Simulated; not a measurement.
**Mg on Pt(111): change of the work function**

How does Mg on the hcp site change the work function of Pt(111) as the layer fills?

Main program and level: unnamed code; plane-wave DFT, PBE, built-in PAW.

Most raw output is cut from this account.

### 1. Starting point

The cell holds 4 atoms: 4 Pt. Its edges and angles: a = 2.772 Å, b = 2.772 Å, c = 24.790 Å, α = 90.0°, β = 90.0°, γ = 60.0°. Vacuum lies along c.

### 2. The clean slab

The bare slab comes first, as the zero from which every change is counted. The two lowest layers are held at bulk places and the upper ones relax. The dipole correction removes the false field that a one-sided slab makes across the periodic vacuum, so each face gets a flat vacuum level of its own.

Contents of input.yaml:

```yaml
crystal:
  lattice:
    - [2.7718585823, 0.0, 0.0]
    - [1.3859292911, 2.4004999479, 0.0]
    - [0.0, 0.0, 24.7896391657]
  atoms:
    - { symbol: Pt, position: [0.0, 0.0, 0.3630549013] }
    - { symbol: Pt, position: [0.3333333333, 0.3333333333, 0.4543516338] }
    - { symbol: Pt, position: [0.6666666667, 0.6666666667, 0.5456483662] }
    - { symbol: Pt, position: [0.0, 0.0, 0.6369450987] }
kpoints:
  mp_grid: { grid: [12, 12, 1] }
hamiltonian:
  xc: pbe
scf:
  occupations: { method: fermi_dirac, width: 0.1 }
  convergence: { dr2_threshold: 1.0e-08 }
efield:
  axis: 3
  dipole_correction: true
  ramp_position: 0.97
  ramp_width: 0.06
relax:
  f_tol: 0.02
  max_steps: 60
  constraints: [{ sites: [0, 1] }]
output:
  write_potential: true
  write_density: true
  volumetric_format: npy
```

Launch:

```bash
> dft run input.yaml --threads 4 --pin off --max-ram 12288MiB --backend cpu --events-out ev --progress --plain --runs-dir out
```

The job ended after 14 s (4 threads of Intel Xeon Platinum 8559C (Emerald Rapids), shared host; peak memory 0.56 GiB; 53 s of CPU time).

Step by step:

```tsv
step	energy less that of the first step (eV)	largest force component (eV/Å)
1	0.0000	0.4882
2	-0.0114	0.3306
3	-0.0224	0.0711
4	-0.0228	0.0003
```

The run keeps the 6 symmetry operations that it works with, so distortions that break them were not tested.

The atoms that moved most (Å):

```tsv
atom	dx	dy	dz	length
Pt4	0.000	0.000	0.116	0.116
Pt3	0.000	0.000	0.044	0.044
```

Final coordinates:

```xyz
4
Lattice="2.7719 0.0000 0.0000 1.3859 2.4005 0.0000 0.0000 0.0000 24.7896" Properties=species:S:1:pos:R:3
Pt    0.0000    0.0000    9.0000
Pt    1.3859    0.8002   11.2632
Pt    2.7719    1.6003   13.5700
Pt    0.0000    0.0000   15.9055
```

This step gave:

* energy at zero smearing: -50090.8990 eV
* work function, upper face: 5.703 eV
* work function, lower face: 5.672 eV
* dipole along the normal: -0.001156 e·Å
* step between the vacuum levels: 0.03144 eV

Running mean over 2.263 Å of the planar mean; the ramp of the sawtooth is left out. Table of electron's electrostatic potential energy less the Fermi level by z:

z (Å), electron's electrostatic potential energy less the Fermi level (eV) and a bar from the least value:
```
      3.5        5.7 ##############################
      4.0        5.7 ##############################
      4.5        5.7 ##############################
      5.0        5.7 ##############################
      5.5        5.7 ##############################
      6.0        5.6 ##############################
      6.5        5.4 ##############################
      7.0        4.6 ############################
      7.5        1.2 ######################
      8.0       -5.0 ############
      8.5      -10.0 ####
      9.0      -11.6 #
      9.5      -11.9 
     10.0      -12.1 
     10.5      -12.1 
     11.0      -12.2 
     11.5      -12.1 
     12.0      -11.8 #
     12.5      -11.7 #
     13.0      -11.9 
     13.5      -12.1 
     14.0      -11.8 #
     14.5      -11.2 ##
     15.0      -11.2 ##
     15.5      -11.5 #
     16.0      -11.3 #
     16.5       -9.2 #####
     17.0       -3.7 ##############
     17.5        2.2 ########################
     18.0        4.9 #############################
     18.5        5.5 ##############################
     19.0        5.7 ##############################
     19.5        5.7 ##############################
     20.0        5.7 ##############################
     20.5        5.7 ##############################
     21.0        5.7 ##############################
     21.5        5.7 ##############################
```

The relaxation took 4 steps and lowered the energy by 0.023 eV; the largest force on the free atoms ends at 3.5e-4 eV/Å.

The work function of the upper face is 5.70 eV.

### 3. Adsorbate added, k-mesh 4×4×1, coverage 0.111 ML

System of this step: Mg/Pt(111). The cell holds 37 atoms: 36 Pt and 1 Mg. Cell: a = 8.316 Å, b = 8.316 Å, c = 27.334 Å, α = 90.0°, β = 90.0°, γ = 60.0°. Vacuum lies along c.

The clean slab as it ended is repeated in the plane and the adsorbate is set on one face; the cell's size fixes the coverage, and the k-mesh shrinks with it to keep the sampling density about even. Adsorbate and upper layers relax, since the dipole depends on the height.

Contents of input.yaml:

```yaml
crystal:
  lattice:
    - [8.3155757468, 1.0e-10, 0.0]
    - [4.1577878733, 7.2014998438, 0.0]
    - [0.0, 0.0, 27.3341362402]
  atoms:
    - { symbol: Pt, position: [0.0, 0.0, 0.3292586208] }
    - { symbol: Pt, position: [0.1111111111, 0.1111111111, 0.4120566663] }
    - { symbol: Pt, position: [0.2222222222, 0.2222222222, 0.4964478281] }
    - { symbol: Pt, position: [0.0, 0.0, 0.5818912058] }
    - { symbol: Pt, position: [0.0, 0.3333333333, 0.3292586208] }
    - { symbol: Pt, position: [0.1111111111, 0.4444444444, 0.4120566663] }
    - { symbol: Pt, position: [0.2222222222, 0.5555555556, 0.4964478281] }
    - { symbol: Pt, position: [0.0, 0.3333333333, 0.5818912058] }
    - { symbol: Pt, position: [0.0, 0.6666666667, 0.3292586208] }
    - { symbol: Pt, position: [0.1111111111, 0.7777777778, 0.4120566663] }
    - { symbol: Pt, position: [0.2222222222, 0.8888888889, 0.4964478281] }
    - { symbol: Pt, position: [0.0, 0.6666666667, 0.5818912058] }
    - { symbol: Pt, position: [0.3333333333, 0.0, 0.3292586208] }
    - { symbol: Pt, position: [0.4444444444, 0.1111111111, 0.4120566663] }
    - { symbol: Pt, position: [0.5555555556, 0.2222222222, 0.4964478281] }
    - { symbol: Pt, position: [0.3333333333, 0.0, 0.5818912058] }
    - { symbol: Pt, position: [0.3333333333, 0.3333333333, 0.3292586208] }
    - { symbol: Pt, position: [0.4444444444, 0.4444444444, 0.4120566663] }
    - { symbol: Pt, position: [0.5555555556, 0.5555555556, 0.4964478281] }
    - { symbol: Pt, position: [0.3333333333, 0.3333333333, 0.5818912058] }
    - { symbol: Pt, position: [0.3333333333, 0.6666666667, 0.3292586208] }
    - { symbol: Pt, position: [0.4444444444, 0.7777777778, 0.4120566663] }
    - { symbol: Pt, position: [0.5555555556, 0.8888888889, 0.4964478281] }
    - { symbol: Pt, position: [0.3333333333, 0.6666666667, 0.5818912058] }
    - { symbol: Pt, position: [0.6666666667, 0.0, 0.3292586208] }
    - { symbol: Pt, position: [0.7777777778, 0.1111111111, 0.4120566663] }
    - { symbol: Pt, position: [0.8888888889, 0.2222222222, 0.4964478281] }
    - { symbol: Pt, position: [0.6666666667, 0.0, 0.5818912058] }
    - { symbol: Pt, position: [0.6666666667, 0.3333333333, 0.3292586208] }
    - { symbol: Pt, position: [0.7777777778, 0.4444444444, 0.4120566663] }
    - { symbol: Pt, position: [0.8888888889, 0.5555555556, 0.4964478281] }
    - { symbol: Pt, position: [0.6666666667, 0.3333333333, 0.5818912058] }
    - { symbol: Pt, position: [0.6666666667, 0.6666666667, 0.3292586208] }
    - { symbol: Pt, position: [0.7777777778, 0.7777777778, 0.4120566663] }
    - { symbol: Pt, position: [0.8888888889, 0.8888888889, 0.4964478281] }
    - { symbol: Pt, position: [0.6666666667, 0.6666666667, 0.5818912058] }
    - { symbol: Mg, position: [0.2222222222, 0.2222222222, 0.6707413792] }
kpoints:
  mp_grid: { grid: [4, 4, 1] }
hamiltonian:
  xc: pbe
scf:
  occupations: { method: fermi_dirac, width: 0.1 }
  convergence: { dr2_threshold: 1.0e-08 }
efield:
  axis: 3
  dipole_correction: true
  ramp_position: 0.97
  ramp_width: 0.06
relax:
  f_tol: 0.02
  max_steps: 60
  constraints:
    - { sites: [0, 1, 4, 5, 8, 9, 12, 13, 16, 17, 20, 21, 24, 25, 28, 29, 32, 33] }
output:
  bader: true
  write_potential: true
  write_density: true
  volumetric_format: npy
```

It took 11 min on 4 threads; peak memory 8.3 GiB; 32 min of CPU time.

The steps of the relaxation:

```tsv
step	energy less that of the first step (eV)	largest force component (eV/Å)
1	0.0000	1.7144
2	-0.3661	1.1973
3	-0.4919	0.3007
4	-0.5071	0.0336
5	-0.5080	0.0056
```

Forces are held to the 6 operations that the run works with; a distortion that breaks them can't arise in this run.

The atoms that moved most (Å):

```tsv
atom	dx	dy	dz	length
Mg37	0.000	0.000	-0.423	0.423
Pt16	0.000	-0.048	0.036	0.060
Pt8	-0.041	0.024	0.036	0.060
Pt20	0.041	0.024	0.036	0.060
Pt28	0.003	-0.002	0.022	0.022
Pt12	0.000	0.003	0.022	0.022
Pt4	-0.003	-0.002	0.022	0.022
Pt3	0.000	0.000	0.016	0.016
```

Final coordinates:

```
Pt Mg
1.0
     8.31558    0.00000    0.00000
     4.15779    7.20150    0.00000
     0.00000    0.00000   27.33414
Pt Mg
36 1
Cartesian
  0.0000 0.0000 9.0000
  1.3859 0.8002 11.2632
  2.7719 1.6003 13.5864
  -0.0028 -0.0016 15.9276
  1.3859 2.4005 9.0000
  2.7719 3.2007 11.2632
  4.1558 4.0000 13.5741
  1.3446 2.4244 15.9419
  2.7719 4.8010 9.0000
  4.1578 5.6012 11.2632
  5.5434 6.4035 13.5741
  2.7719 4.8042 15.9276
  2.7719 0.0000 9.0000
  4.1578 0.8002 11.2632
  5.5420 1.5990 13.5741
  2.7719 -0.0478 15.9419
  4.1578 2.4005 9.0000
  5.5437 3.2007 11.2632
  6.9296 4.0008 13.5745
  4.1991 2.4244 15.9419
  5.5437 4.8010 9.0000
  6.9296 5.6012 11.2632
  8.3158 6.4035 13.5741
  5.5406 4.8028 15.9166
  5.5437 0.0000 9.0000
  6.9296 0.8002 11.2632
  8.3173 1.5990 13.5741
  5.5465 -0.0016 15.9276
  6.9296 2.4005 9.0000
  8.3156 3.2007 11.2632
  9.7035 4.0000 13.5741
  6.9296 2.3969 15.9166
  8.3156 4.8010 9.0000
  9.7015 5.6012 11.2632
  11.0874 6.4013 13.5841
  8.3187 4.8028 15.9166
  2.7719 1.6003 17.9111
```

Numbers from this step:

```
energy at zero smearing        : -452743.2133 eV
work function, upper face      : 3.809 eV
work function, lower face      : 5.660 eV
dipole along the normal        : 0.6127 e·Å
step between the vacuum levels : -1.851 eV
```

Running mean over 2.263 Å of the planar mean; the ramp of the sawtooth is left out. The electron's electrostatic potential energy less the Fermi level by z:

z (Å), electron's electrostatic potential energy less the Fermi level (eV) and a bar from the least value:
```
        4        5.7 ##############################
        5        5.7 ##############################
        6        5.6 ##############################
        7        4.6 ############################
        8       -5.0 ############
        9      -11.6 #
       10      -12.1 
       11      -12.2 
       12      -11.7 #
       13      -11.8 #
       14      -11.7 #
       15      -11.0 ##
       16      -11.5 #
       17       -5.1 ############
       18        2.8 #########################
       19        3.4 ##########################
       20        3.8 ###########################
       21        3.8 ###########################
       22        3.8 ###########################
       23        3.8 ###########################
       24        3.8 ###########################
```

The relaxation took 5 steps and lowered the energy by 0.51 eV; the largest force on the free atoms ends at 0.0056 eV/Å.

The covered face has 3.81 eV, -1.89 eV against the clean one; the bare back face has moved by -0.01 eV, a measure of how thin the slab is.

### 4. Adsorbate added, k-mesh 6×6×1, coverage 0.25 ML

System of this step: Mg/Pt(111). The cell holds 17 atoms: 16 Pt and 1 Mg. Cell: a = 5.544 Å, b = 5.544 Å, c = 27.334 Å, α = 90.0°, β = 90.0°, γ = 60.0°. Vacuum lies along c.

Another coverage, to see how the dipoles act on each other as their distance changes.

Contents of input.yaml:

```yaml
crystal:
  lattice:
    - [5.5437171645, 1.0e-10, 0.0]
    - [2.7718585822, 4.8009998959, 0.0]
    - [0.0, 0.0, 27.3341362402]
  atoms:
    - { symbol: Pt, position: [0.0, 0.0, 0.3292586208] }
    - { symbol: Pt, position: [0.1666666667, 0.1666666667, 0.4120566663] }
    - { symbol: Pt, position: [0.3333333333, 0.3333333333, 0.4964478281] }
    - { symbol: Pt, position: [0.0, 0.0, 0.5818912058] }
    - { symbol: Pt, position: [0.0, 0.5, 0.3292586208] }
    - { symbol: Pt, position: [0.1666666667, 0.6666666667, 0.4120566663] }
    - { symbol: Pt, position: [0.3333333333, 0.8333333333, 0.4964478281] }
    - { symbol: Pt, position: [0.0, 0.5, 0.5818912058] }
    - { symbol: Pt, position: [0.5, 0.0, 0.3292586208] }
    - { symbol: Pt, position: [0.6666666667, 0.1666666667, 0.4120566663] }
    - { symbol: Pt, position: [0.8333333333, 0.3333333333, 0.4964478281] }
    - { symbol: Pt, position: [0.5, 0.0, 0.5818912058] }
    - { symbol: Pt, position: [0.5, 0.5, 0.3292586208] }
    - { symbol: Pt, position: [0.6666666667, 0.6666666667, 0.4120566663] }
    - { symbol: Pt, position: [0.8333333333, 0.8333333333, 0.4964478281] }
    - { symbol: Pt, position: [0.5, 0.5, 0.5818912058] }
    - { symbol: Mg, position: [0.3333333333, 0.3333333333, 0.6707413792] }
kpoints:
  mp_grid: { grid: [6, 6, 1] }
hamiltonian:
  xc: pbe
scf:
  occupations: { method: fermi_dirac, width: 0.1 }
  convergence: { dr2_threshold: 1.0e-08 }
efield:
  axis: 3
  dipole_correction: true
  ramp_position: 0.97
  ramp_width: 0.06
relax:
  f_tol: 0.02
  max_steps: 60
  constraints: [{ sites: [0, 1, 4, 5, 8, 9, 12, 13] }]
output:
  bader: true
  dos: { projected: true, e_range: [-8, 4] }
  write_potential: true
  write_density: true
  volumetric_format: npy
  elf: true
```

Wall time 2.7 min (4 threads); peak memory 3.1 GiB; 11 min of CPU time.

Relaxation path:

```tsv
step	energy less that of the first step (eV)	largest force component (eV/Å)
1	0.0000	1.6260
2	-0.3526	1.0914
3	-0.4585	0.2913
4	-0.4690	0.0527
5	-0.4700	0.0063
```

The run keeps the 6 symmetry operations that it works with, so distortions that break them were not tested.

The atoms that moved most (Å):

```tsv
atom	dx	dy	dz	length
Mg17	0.000	0.000	-0.403	0.403
Pt4	0.000	0.000	0.060	0.060
Pt16	0.027	0.016	0.043	0.054
Pt12	0.000	-0.032	0.043	0.054
Pt8	-0.027	0.016	0.043	0.054
Pt15	0.003	0.002	0.014	0.014
Pt11	0.000	-0.004	0.014	0.014
Pt7	-0.003	0.002	0.014	0.014
```

The relaxed structure:

```
Pt Mg
1.0
     5.54372    0.00000    0.00000
     2.77186    4.80100    0.00000
     0.00000    0.00000   27.33414
Pt Mg
16 1
Direct
  0.00000 0.00000 0.32926
  0.16667 0.16667 0.41206
  0.33333 0.33333 0.49681
  0.00000 0.00000 0.58408
  0.00000 0.50000 0.32926
  0.16667 0.66667 0.41206
  0.33255 0.83372 0.49695
  0.99340 0.50330 0.58347
  0.50000 0.00000 0.32926
  0.66667 0.16667 0.41206
  0.83372 0.33255 0.49695
  0.50330 0.99340 0.58347
  0.50000 0.50000 0.32926
  0.66667 0.66667 0.41206
  0.83372 0.83372 0.49695
  0.50330 0.50330 0.58347
  0.33333 0.33333 0.65601
```

This step gave:

- energy at zero smearing: -202288.5413 eV
- work function, upper face: 2.882 eV
- work function, lower face: 5.675 eV
- dipole along the normal: 0.4107 e·Å
- step between the vacuum levels: -2.792 eV

The density of states has structure finer than the step of the table below, so its rows give means over 0.25 eV, whole bins alone (the curve runs from -8 to 1.98 eV). Peaks (eV: height): -4.060: 39.1, -3.220: 47.1, -3.100: 45.8, -3.010: 53.2, -2.890: 58.7, -2.050: 45.4, -0.450: 40.7.

The density of states by energy, zero at the Fermi level; means over each step:

energy (eV), density of states (states/eV a cell) and a bar:
```
    -7.75        2.3 
    -7.50        2.3 
    -7.25        2.4 
    -7.00        5.5 ###
    -6.75        7.2 ####
    -6.50       11.5 #######
    -6.25       14.0 #########
    -6.00       17.6 ############
    -5.75       25.3 ##################
    -5.50       22.1 ###############
    -5.25       16.7 ###########
    -5.00       15.0 ##########
    -4.75       18.1 ############
    -4.50       18.5 #############
    -4.25       23.0 ################
    -4.00       26.0 ###################
    -3.75       27.6 ####################
    -3.50       29.7 #####################
    -3.25       35.1 ##########################
    -3.00       40.7 ##############################
    -2.75       25.2 ##################
    -2.50       15.2 ##########
    -2.25       24.7 #################
    -2.00       25.0 ##################
    -1.75       19.7 ##############
    -1.50       22.5 ################
    -1.25       29.6 #####################
    -1.00       25.9 ##################
    -0.75       19.0 #############
    -0.50       27.4 ####################
    -0.25       29.4 #####################
     0.00       27.7 ####################
     0.25       17.7 ############
     0.50        7.7 ####
     0.75       11.1 #######
     1.00        3.8 #
     1.25        4.2 ##
     1.50        7.6 ####
     1.75        6.8 ###
```

Projected DOS per atom over height of the atomic layer and energy from the Fermi level. Layers: Pt4 Pt4 Pt4 Pt4 Mg from below.

Ten even steps from '_' (0.01 states/eV) to '@' (2.48 states/eV), each cell a mean:
```
........__
________..
........::
--::::::::
**%%##==..
##++++**__
**++==##__
##==**##__
**--++**__
++====**..
%%++++##__
@@%%##@@__
******##__
==++**++__
====++==__
--====--__
==****==__
--**++--__
::====..__
..::....__
__________
__________
```
Columns: height of the atomic layer (Å) from 9 to 17.9 (not evenly spaced); rows upwards: energy from the Fermi level (eV) from -7.96 to 1.95.

ELF in the ca plane at fractional y = 0.333, with atoms of Pt and Mg within 0.2 Å of it. It is the smooth field of the valence electrons, not physical close to the nuclei.

Ten even steps from '0' (0.00) to '9' (0.87), each cell a mean:
```
33222233222466532223332221111000000000000000
32211222223577742223322110000000000000000000
32211222223577752223322110000000000000000000
32222222223577642222322211100000000000000000
33222333322344432233333332222110000000000000
44332345422233222344433444445432100000000000
44332344422233222334434432247775320000000000
33322333322344432233333211015887631000000000
32211222223577642222332144303899752100000000
32211222223577752222331233412899753100000000
32211222223577742222331244412899753100000000
33222233223456532222333123114898642100000000
44322344322233322234334311136886421000000000
54332345422233222344433443456654210000000000
44322344322233322234433333333321000000000000
```
Columns run along c (16.0 Å, from fractional 0.33 to 0.91 of the cell), rows up along a (5.5 Å). Atoms in or near the plane, at fractional coordinates: Pt at (0.50, 0.33), Pt at (0.50, 0.83), Mg at (0.66, 0.33).

Electrostatic potential energy in the ca plane at fractional y = 0.333, with atoms of Pt and Mg within 0.2 Å of it. With pseudopotentials it is smooth inside the atoms' cores, unlike the true potential.

Values in eV, 8 rows by 16 columns, each cell a mean:
```
  2   6   2   3 -39 -25   5   3   9   9   9   9   9   9   9   9
  5   7   5   2 -47 -33   6   6   9   9   9   9   9   9   9   9
 -9   3 -11   3 -11  -4   0  -6   8   9   8   9   9   9   9   9
-17   2 -18   2   1   4  -2 -12   4   3   7   8   9   9   9   9
  2   6   2   3 -39 -24   5   3 -11 -25   4   8   9   9   9   9
  5   7   5   2 -47 -33   6   6 -19 -37   3   8   9   9   9   9
 -9   3 -11   3 -11  -4   1  -5   1  -3   6   8   9   9   9   9
-17   2 -18   2   1   3  -3 -13   7   7   8   9   9   9   9   9
```
Columns run along c (16.0 Å, from fractional 0.33 to 0.91 of the cell; values clipped at the 3rd and 97th percentile), rows up along a (5.5 Å). Atoms in or near the plane, at fractional coordinates: Pt at (0.50, 0.33), Pt at (0.50, 0.83), Mg at (0.66, 0.33).

Valence density in the ca plane at fractional y = 0.333, with atoms of Pt and Mg within 0.2 Å of it. It is the smooth field of the valence electrons, not physical close to the nuclei.

Ten steps, logarithmic in the rise over the least value, from '0' (0 e/Å³) to '9' (22 e/Å³), each cell a mean:
```
22211222212466532122221000000000000000000000
11111111113578752112110000000000000000000000
11111111113688752111110000000000000000000000
22111122212577642122211000000000000000000000
33211233222345421223321000000000000000000000
44322344321122211234431100000000000000000000
44322344321122211234431100000000000000000000
33211233212345421123321111000000000000000000
22111122112577642112211267400000000000000000
11111111113688752111111499610000000000000000
11111111113578742111111489510000000000000000
22211222212466531122221134200000000000000000
44222344321233221234321110000000000000000000
54322344321122111234431100000000000000000000
44322344321233221234421000000000000000000000
```
Columns run along c (16.0 Å, from fractional 0.33 to 0.91 of the cell), rows up along a (5.5 Å). Atoms in or near the plane, at fractional coordinates: Pt at (0.50, 0.33), Pt at (0.50, 0.83), Mg at (0.66, 0.33).

The relaxation took 5 steps and lowered the energy by 0.47 eV; the largest force on the free atoms ends at 0.0063 eV/Å.

By hand: a sheet of dipoles makes a step −p/(ε₀A) in the electron's potential. With e/ε₀ = 180.95 V·Å, p = 0.4107 e·Å and A = 26.62 Å², that is −180.95 × (0.4107) / 26.62 = -2.792 eV, and the two vacuum levels of the run differ by -2.792 eV.

The covered face has 2.88 eV, -2.82 eV against the clean one; the bare back face has moved by +0.00 eV, a measure of how thin the slab is.

(Part 1 of 2 ends here.)

[Logs are printed without paths, hosts, clocks, repeated set-up lines and the standing remarks that a program may print on its own settings, such as how far it seeks lower states.]

[Hosts, paths, dates, database ids (printed as entryN), source tags and the programs' standing remarks are cut or masked in the printed files.]

[Maps of the electrostatic potential energy from the program leave out the sawtooth potential of an applied field or a dipole correction, so their vacuum need not be flat; planar profiles and work functions include it.]

[The density of states shown here was stored with 400 of the rows of the run's finer table, so its peaks can read low, often by over a quarter, or be missed, and its means over a window can be off by a tenth or more.]
